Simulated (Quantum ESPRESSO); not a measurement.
**ErRh3C: parallel moments in the primitive cell**

Aim: the moments that ErRh3C holds when they start parallel.

Method: PBE with U = 4.8 eV on Er f (atomic projectors); plane waves with SSSP 1.3 efficiency PBE potentials, no spin-orbit coupling, in Quantum ESPRESSO 7.5.

### 1. Set-up

It takes space group Pm-3m (No. 221, cubic). Conventional cell: a = 4.134 Å, b = 4.134 Å, c = 4.134 Å, α = 90.00°, β = 90.00°, γ = 90.00°. Er has 12 Rh at 2.92 Å nearest. Nearest to Rh lie 2 C at 2.07 Å and 8 Rh at 2.92 Å and 4 Er at 2.92 Å. Nearest to C lie 6 Rh at 2.07 Å. Farther neighbours are not listed.

The cell comes from Materials Project 2023-11-01, a database of computed structures, and need not be the stable phase.

### 2. Start 1: ferro +

The signs are those of the starting moments on the seeded atoms, the atoms that are given a moment.

pw.in reads:

```
&CONTROL
  calculation = 'scf'
  prefix = 'pwscf'
  outdir = './tmp'
  pseudo_dir = './pseudo'
  disk_io = 'nowf'
/
&SYSTEM
  ibrav = 0
  celldm(1) = 8
  nat = 5
  ntyp = 3
  ecutwfc = 60
  ecutrho = 400
  nbnd = 51
  occupations = 'smearing'
  smearing = 'fd'
  degauss = 0.00734986
  nspin = 2
  starting_magnetization(1) = 0.1364
  starting_magnetization(2) = 0
  starting_magnetization(3) = 0
/
&ELECTRONS
  conv_thr = 1d-08
  electron_maxstep = 150
  mixing_beta = 0.3
/
ATOMIC_SPECIES
Er    167.2590 Er.paw.z_22.atompaw.wentzcovitch.v1.2.upf
Rh    102.9055 Rh_ONCV_PBE-1.0.oncvpsp.upf
C      12.0110 C.pbe-n-kjpaw_psl.1.0.0.UPF
CELL_PARAMETERS alat
   0.9764676805871    0.0000000000000    0.0000000000000
   0.0000000000000    0.9764676805871    0.0000000000000
   0.0000000000000    0.0000000000000    0.9764676805871
ATOMIC_POSITIONS crystal
Er      0.0000000000    0.0000000000    0.0000000000
Rh      0.0000000000    0.5000000000    0.5000000000
Rh      0.5000000000    0.5000000000    0.0000000000
Rh      0.5000000000    0.0000000000    0.5000000000
C       0.5000000000    0.5000000000    0.5000000000
K_POINTS automatic
8 8 8 0 0 0
HUBBARD {atomic}
U Er-4f 4.8000
```

Launch:

```bash
$ OMP_NUM_THREADS=1 mpirun -n 4 pw.x -nk 4 -in pw.in > pw.out
```

Log:

```text
Program PWSCF v.7.5 starts

     file Er.paw.z_22.atompaw.wentzcovitch.v1.2.upf: wavefunction(s)  6S 0P 5D 0D 4F 0F renormalized
     file C.pbe-n-kjpaw_psl.1.0.0.UPF: wavefunction(s)  2S 2P renormalized
     Message from routine setup:
     using ibrav=0 with symmetry is DISCOURAGED, use correct ibrav instead

     K-points division:     npool     =       4
     Subspace diagonalization in iterative solution of the eigenvalue problem:

     G-vector sticks info
     --------------------
     sticks:   dense  smooth     PW     G-vecs:    dense   smooth      PW
     Sum        1941    1177    349                64373    29855    4945

     Using Slab Decomposition

     bravais-lattice index     =            0
     lattice parameter (alat)  =       8.0000  a.u.
     unit-cell volume          =     476.6983 (a.u.)^3
     number of atoms/cell      =            5
     number of atomic types    =            3
     number of electrons       =        77.00
     number of Kohn-Sham states=           51
     kinetic-energy cutoff     =      60.0000  Ry
     charge density cutoff     =     400.0000  Ry
     scf convergence threshold =      1.0E-08
     mixing beta               =       0.3000
     number of iterations used =            8  plain     mixing
     Exchange-correlation= SLA  PW   PBX  PBC
                           (   1   4   3   4   0   0   0)
     Hubbard projectors: atomic
     Hubbard parameters of DFT+U (Dudarev formulation) in eV:
     U(Er-4f) =  4.8000

     Internal variables: lda_plus_u =T, lda_plus_u_kind = 0

     Internal variables: orbital_resolved =F, hub_pot_fix =F, apply_U = F

     celldm(1)=   8.000000  celldm(2)=   0.000000  celldm(3)=   0.000000
     celldm(4)=   0.000000  celldm(5)=   0.000000  celldm(6)=   0.000000

     crystal axes: (cart. coord. in units of alat)
               a(1) = (   0.976468   0.000000   0.000000 )
               a(2) = (   0.000000   0.976468   0.000000 )
               a(3) = (   0.000000   0.000000   0.976468 )

     reciprocal axes: (cart. coord. in units 2 pi/alat)
               b(1) = (  1.024099  0.000000  0.000000 )
               b(2) = (  0.000000  1.024099  0.000000 )
               b(3) = (  0.000000  0.000000  1.024099 )

     PseudoPot. # 1 for Er read from file:
     Er.paw.z_22.atompaw.wentzcovitch.v1.2.upf
     Pseudo is Projector augmented-wave + core cor, Zval = 22.0
     Generated using ATOMPAW code
     Shape of augmentation charge: BESSEL
     Using radial grid of 1114 points,  8 beta functions with:
                l(1) =   0
                l(2) =   0
                l(3) =   1
                l(4) =   1
                l(5) =   2
                l(6) =   2
                l(7) =   3
                l(8) =   3
     Q(r) pseudized with 0 coefficients

     PseudoPot. # 2 for Rh read from file:
     Rh_ONCV_PBE-1.0.oncvpsp.upf
     Pseudo is Norm-conserving, Zval = 17.0
     Generated using ONCVPSP code by D. R. Hamann
     Using radial grid of 1442 points,  6 beta functions with:
                l(1) =   0
                l(2) =   0
                l(3) =   1
                l(4) =   1
                l(5) =   2
                l(6) =   2

     PseudoPot. # 3 for C  read from file:
     C.pbe-n-kjpaw_psl.1.0.0.UPF
     Pseudo is Projector augmented-wave + core cor, Zval =  4.0
     Generated using "atomic" code by A. Dal Corso  v.5.1
     Shape of augmentation charge: PSQ
     Using radial grid of 1073 points,  4 beta functions with:
                l(1) =   0
                l(2) =   0
                l(3) =   1
                l(4) =   1
     Q(r) pseudized with 0 coefficients

     atomic species   valence    mass     pseudopotential
     Er               22.00   167.25900     Er( 1.00)
     Rh               17.00   102.90550     Rh( 1.00)
     C                 4.00    12.01100     C ( 1.00)

     Starting magnetic structure
     atomic species   magnetization
     Er              0.136
     Rh              0.000
     C               0.000

     48 Sym. Ops., with inversion, found

   Cartesian axes

     site n.     atom                  positions (alat units)
         1        Er     tau(   1) = (   0.0000000   0.0000000   0.0000000  )
         2        Rh     tau(   2) = (   0.0000000   0.4882338   0.4882338  )
         3        Rh     tau(   3) = (   0.4882338   0.4882338   0.0000000  )
         4        Rh     tau(   4) = (   0.4882338   0.0000000   0.4882338  )
         5        C      tau(   5) = (   0.4882338   0.4882338   0.4882338  )

     number of k points=    35  Fermi-Dirac smearing, width (Ry)=  0.0073
                       cart. coord. in units 2pi/alat
        k(    1) = (   0.0000000   0.0000000   0.0000000), wk =   0.0019531
        k(    2) = (   0.0000000   0.0000000   0.1280124), wk =   0.0117188
        k(    3) = (   0.0000000   0.0000000   0.2560249), wk =   0.0117188
        k(    4) = (   0.0000000   0.0000000   0.3840373), wk =   0.0117188
        k(    5) = (   0.0000000   0.0000000  -0.5120497), wk =   0.0058594
        [... 30 further k-points ...]

     Dense  grid:    64373 G-vectors     FFT dimensions: (  50,  50,  50)

     Smooth grid:    29855 G-vectors     FFT dimensions: (  40,  40,  40)

     Check: negative core charge=   -0.000002
     Generating pointlists ...
     new r_m :   0.2848 (alat units)  2.2785 (a.u.) for type    1
     new r_m :   0.2014 (alat units)  1.6112 (a.u.) for type    2
     new r_m :   0.2014 (alat units)  1.6112 (a.u.) for type    3

     Initial potential from superposition of free atoms

     starting charge      76.9944, renormalised to      77.0000

     STARTING HUBBARD OCCUPATIONS:

     =================== HUBBARD OCCUPATIONS ===================
     ------------------------ ATOM    1 ------------------------
     Tr[ns(  1)] (up, down, total) =   7.00000  4.00000 11.00000
     Atomic magnetic moment for atom   1 =   3.00000
     [... lines left out ...]
     Number of occupied Hubbard levels =   11.0000

     Atomic wfc used for Hubbard projectors are NOT orthogonalized

     Starting wfcs are   66 randomized atomic wfcs
     Checking if some PAW data can be deallocated...

     Self-consistent Calculation

     iteration #  1     ecut=    60.00 Ry     beta= 0.30
     Davidson diagonalization with overlap
     ethr =  1.00E-02,  avg # of iterations =  4.5

     =================== HUBBARD OCCUPATIONS ===================
     ------------------------ ATOM    1 ------------------------
     Tr[ns(  1)] (up, down, total) =   6.99822  5.51548 12.51371
     Atomic magnetic moment for atom   1 =   1.48274
     [... lines left out ...]
     Number of occupied Hubbard levels =   12.5137

     total energy              =   -1554.38250703 Ry
     estimated scf accuracy    <       0.88868572 Ry

     total magnetization       =     1.67 Bohr mag/cell
     absolute magnetization    =     1.69 Bohr mag/cell

     iteration #  2     ecut=    60.00 Ry     beta= 0.30
     Davidson diagonalization with overlap
     ethr =  1.15E-03,  avg # of iterations =  3.7

     total energy              =   -1553.33482558 Ry
     estimated scf accuracy    <      45.73957741 Ry

     total magnetization       =     4.21 Bohr mag/cell
     absolute magnetization    =     4.22 Bohr mag/cell

     iteration #  3     ecut=    60.00 Ry     beta= 0.30
     Davidson diagonalization with overlap
     ethr =  1.15E-03,  avg # of iterations =  3.1

     total energy              =   -1555.01722153 Ry
     estimated scf accuracy    <       0.41706375 Ry

     total magnetization       =     2.99 Bohr mag/cell
     absolute magnetization    =     3.02 Bohr mag/cell

     [... further iterations left out ...]

     iteration # 23     ecut=    60.00 Ry     beta= 0.30
     Davidson diagonalization with overlap
     ethr =  3.54E-07,  avg # of iterations =  2.2

     total energy              =   -1555.26591797 Ry
     estimated scf accuracy    <       0.00001558 Ry

     total magnetization       =     3.00 Bohr mag/cell
     absolute magnetization    =     3.03 Bohr mag/cell

     iteration # 24     ecut=    60.00 Ry     beta= 0.30
     Davidson diagonalization with overlap
     ethr =  2.02E-08,  avg # of iterations =  2.7

     total energy              =   -1555.26592295 Ry
     estimated scf accuracy    <       0.00000016 Ry

     total magnetization       =     3.00 Bohr mag/cell
     absolute magnetization    =     3.03 Bohr mag/cell

     iteration # 25     ecut=    60.00 Ry     beta= 0.30
     Davidson diagonalization with overlap
     ethr =  2.08E-10,  avg # of iterations =  3.9

     total energy              =   -1555.26592294 Ry
     estimated scf accuracy    <       0.00000010 Ry

     total magnetization       =     3.00 Bohr mag/cell
     absolute magnetization    =     3.03 Bohr mag/cell

     iteration # 26     ecut=    60.00 Ry     beta= 0.30
     Davidson diagonalization with overlap
     ethr =  1.25E-10,  avg # of iterations =  2.2

     Magnetic moment per site  (integrated on atomic sphere of radius R)
     atom   1 (R=0.285)  charge= 19.7107  magn=  2.9837
     atom   2 (R=0.201)  charge= 12.9977  magn= -0.0026
     atom   3 (R=0.201)  charge= 12.9977  magn= -0.0026
     atom   4 (R=0.201)  charge= 12.9977  magn= -0.0026
     atom   5 (R=0.201)  charge=  3.2386  magn= -0.0026

     End of self-consistent calculation

     =================== HUBBARD OCCUPATIONS ===================
     ------------------------ ATOM    1 ------------------------
     Tr[ns(  1)] (up, down, total) =   7.00218  4.05986 11.06204
     Atomic magnetic moment for atom   1 =   2.94232
     [... lines left out ...]
     Number of occupied Hubbard levels =   11.0620

     [... lines left out ...]
     the Fermi energy is    20.7116 ev

!    total energy              =   -1555.26592299 Ry
     estimated scf accuracy    <          5.1E-09 Ry
     smearing contrib. (-TS)   =      -0.00271363 Ry
     internal energy E=F+TS    =   -1555.26320936 Ry

     The total energy is F=E-TS. E is the sum of the following terms:
     one-electron contribution =    -359.92827328 Ry
     hartree contribution      =     219.28525321 Ry
     xc contribution           =    -103.77949157 Ry
     ewald contribution        =    -816.22484093 Ry
     Hubbard energy            =       0.01007557 Ry
     one-center paw contrib.   =    -494.62593236 Ry

     total magnetization       =     3.00 Bohr mag/cell
     absolute magnetization    =     3.03 Bohr mag/cell

     convergence has been achieved in  26 iterations

=------------------------------------------------------------------------------=
   JOB DONE.
=------------------------------------------------------------------------------=
```

The job ended after 1.7 min (4 MPI ranks of Intel Xeon 6975P-C (Granite Rapids), shared host; peak memory 1.2 GiB; 6.7 min of CPU time).

Spin moment in the atom's sphere by atom:

| atom | spin moment in the atom's sphere (μB) |
| --- | --- |
| Er1 | 2.98 |
| Rh2 | 0.00 |
| Rh3 | 0.00 |
| Rh4 | 0.00 |
| C5 | 0.00 |

This step gave:

```
smearing term TS       : 0.03692 eV
magnetization          : 3.001 μB
absolute magnetization : 3.034 μB
final state            : ferromagnetic
```

### 3. Run 2, typed as no spin polarisation

pw.in: that of step 2 with these lines changed.

```diff
@@ -14,3 +14,3 @@
   ecutrho = 400
-  nbnd = 51
+  nbnd = 49
   occupations = 'smearing'
@@ -18,6 +18,2 @@
   degauss = 0.00734986
-  nspin = 2
-  starting_magnetization(1) = 0.1364
-  starting_magnetization(2) = 0
-  starting_magnetization(3) = 0
 /
```

Log:

```text
[banner, memory and clock lines left out]
Program PWSCF v.7.5 starts

     file Er.paw.z_22.atompaw.wentzcovitch.v1.2.upf: wavefunction(s)  6S 0P 5D 0D 4F 0F renormalized
     file C.pbe-n-kjpaw_psl.1.0.0.UPF: wavefunction(s)  2S 2P renormalized
     Message from routine setup:
     using ibrav=0 with symmetry is DISCOURAGED, use correct ibrav instead

     bravais-lattice index     =            0
     lattice parameter (alat)  =       8.0000  a.u.
     unit-cell volume          =     476.6983 (a.u.)^3
     number of atoms/cell      =            5
     number of atomic types    =            3
     number of electrons       =        77.00
     number of Kohn-Sham states=           49
     kinetic-energy cutoff     =      60.0000  Ry
     charge density cutoff     =     400.0000  Ry
     scf convergence threshold =      1.0E-08
     mixing beta               =       0.3000
     number of iterations used =            8  plain     mixing
     Exchange-correlation= SLA  PW   PBX  PBC
                           (   1   4   3   4   0   0   0)
     Hubbard projectors: atomic
     Hubbard parameters of DFT+U (Dudarev formulation) in eV:
     U(Er-4f) =  4.8000

     Internal variables: lda_plus_u =T, lda_plus_u_kind = 0

     Internal variables: orbital_resolved =F, hub_pot_fix =F, apply_U = F

     celldm(1)=   8.000000  celldm(2)=   0.000000  celldm(3)=   0.000000
     celldm(4)=   0.000000  celldm(5)=   0.000000  celldm(6)=   0.000000

     crystal axes: (cart. coord. in units of alat)
               a(1) = (   0.976468   0.000000   0.000000 )
               a(2) = (   0.000000   0.976468   0.000000 )
               a(3) = (   0.000000   0.000000   0.976468 )

     reciprocal axes: (cart. coord. in units 2 pi/alat)
               b(1) = (  1.024099  0.000000  0.000000 )
               b(2) = (  0.000000  1.024099  0.000000 )
               b(3) = (  0.000000  0.000000  1.024099 )

     PseudoPot. # 1 for Er read from file:
     Er.paw.z_22.atompaw.wentzcovitch.v1.2.upf
     Pseudo is Projector augmented-wave + core cor, Zval = 22.0

     PseudoPot. # 2 for Rh read from file:
     Rh_ONCV_PBE-1.0.oncvpsp.upf
     Pseudo is Norm-conserving, Zval = 17.0

     PseudoPot. # 3 for C  read from file:
     C.pbe-n-kjpaw_psl.1.0.0.UPF
     Pseudo is Projector augmented-wave + core cor, Zval =  4.0

     atomic species   valence    mass     pseudopotential
     Er               22.00   167.25900     Er( 1.00)
     Rh               17.00   102.90550     Rh( 1.00)
     C                 4.00    12.01100     C ( 1.00)

     48 Sym. Ops., with inversion, found

   Cartesian axes

     site n.     atom                  positions (alat units)
         1        Er     tau(   1) = (   0.0000000   0.0000000   0.0000000  )
         2        Rh     tau(   2) = (   0.0000000   0.4882338   0.4882338  )
         3        Rh     tau(   3) = (   0.4882338   0.4882338   0.0000000  )
         4        Rh     tau(   4) = (   0.4882338   0.0000000   0.4882338  )
         5        C      tau(   5) = (   0.4882338   0.4882338   0.4882338  )

     number of k points=    35  Fermi-Dirac smearing, width (Ry)=  0.0073
                       cart. coord. in units 2pi/alat
        k(    1) = (   0.0000000   0.0000000   0.0000000), wk =   0.0039062
        k(    2) = (   0.0000000   0.0000000   0.1280124), wk =   0.0234375
        k(    3) = (   0.0000000   0.0000000   0.2560249), wk =   0.0234375
        k(    4) = (   0.0000000   0.0000000   0.3840373), wk =   0.0234375
        k(    5) = (   0.0000000   0.0000000  -0.5120497), wk =   0.0117188
        [... 30 further k-points ...]

     Dense  grid:    64373 G-vectors     FFT dimensions: (  50,  50,  50)

     Smooth grid:    29855 G-vectors     FFT dimensions: (  40,  40,  40)

     Check: negative core charge=   -0.000002

     Initial potential from superposition of free atoms

     starting charge      76.9944, renormalised to      77.0000

     STARTING HUBBARD OCCUPATIONS:

     =================== HUBBARD OCCUPATIONS ===================
     ------------------------ ATOM    1 ------------------------
     Tr[ns(  1)] =  11.00000
     [... lines left out ...]
     Number of occupied Hubbard levels =   11.0000

     Atomic wfc used for Hubbard projectors are NOT orthogonalized

     Starting wfcs are   66 randomized atomic wfcs
     Checking if some PAW data can be deallocated...

     Self-consistent Calculation

     iteration #  1     ecut=    60.00 Ry     beta= 0.30
     Davidson diagonalization with overlap
     ethr =  1.00E-02,  avg # of iterations =  3.3

     =================== HUBBARD OCCUPATIONS ===================
     ------------------------ ATOM    1 ------------------------
     Tr[ns(  1)] =  13.96840
     [... lines left out ...]
     Number of occupied Hubbard levels =   13.9684

     total energy              =   -1551.88511975 Ry
     estimated scf accuracy    <       4.47192208 Ry

     iteration #  2     ecut=    60.00 Ry     beta= 0.30
     Davidson diagonalization with overlap
     ethr =  5.81E-03,  avg # of iterations =  6.2

     total energy              =   -1552.96639418 Ry
     estimated scf accuracy    <     111.01262627 Ry

     [... further iterations left out ...]

     iteration # 22     ecut=    60.00 Ry     beta= 0.30
     Davidson diagonalization with overlap
     ethr =  1.39E-10,  avg # of iterations =  1.0

     total energy              =   -1554.84201712 Ry
     estimated scf accuracy    <       0.00000007 Ry

     iteration # 23     ecut=    60.00 Ry     beta= 0.30
     Davidson diagonalization with overlap
     ethr =  9.36E-11,  avg # of iterations =  1.0

     End of self-consistent calculation

     =================== HUBBARD OCCUPATIONS ===================
     ------------------------ ATOM    1 ------------------------
     Tr[ns(  1)] =  11.66890
     [... lines left out ...]
     Number of occupied Hubbard levels =   11.6689
     [... lines left out ...]
     the Fermi energy is    20.0938 ev

!    total energy              =   -1554.84201711 Ry
     estimated scf accuracy    <          4.3E-09 Ry
     smearing contrib. (-TS)   =      -0.04656444 Ry
     internal energy E=F+TS    =   -1554.79545268 Ry

     The total energy is F=E-TS. E is the sum of the following terms:
     one-electron contribution =    -363.15961460 Ry
     hartree contribution      =     222.12770829 Ry
     xc contribution           =    -103.88817284 Ry
     ewald contribution        =    -816.22484093 Ry
     Hubbard energy            =       0.33136823 Ry
     one-center paw contrib.   =    -493.98190082 Ry

     convergence has been achieved in  23 iterations
```

Wall time 46 s (4 MPI ranks); peak memory 1.1 GiB.

Read from the output:

```
smearing term TS : 0.6335 eV
final state      : non-magnetic (no spin polarisation)
```

(Part 1 of 2 ends here.)

[Logs and program files are shortened in this print: banners, set-up blocks, solver, clock and traceback lines can be left out without a mark of their own.]

[Logs are printed without paths, hosts, clocks, repeated set-up lines and the standing remarks that a program may print on its own settings, such as how far it seeks lower states.]

[Hosts, paths, dates, database ids (printed as entryN), source tags and the programs' standing remarks are cut or masked in the printed files.]

[Where a cell is said to come from a database of computed structures, the database is the Materials Project.]
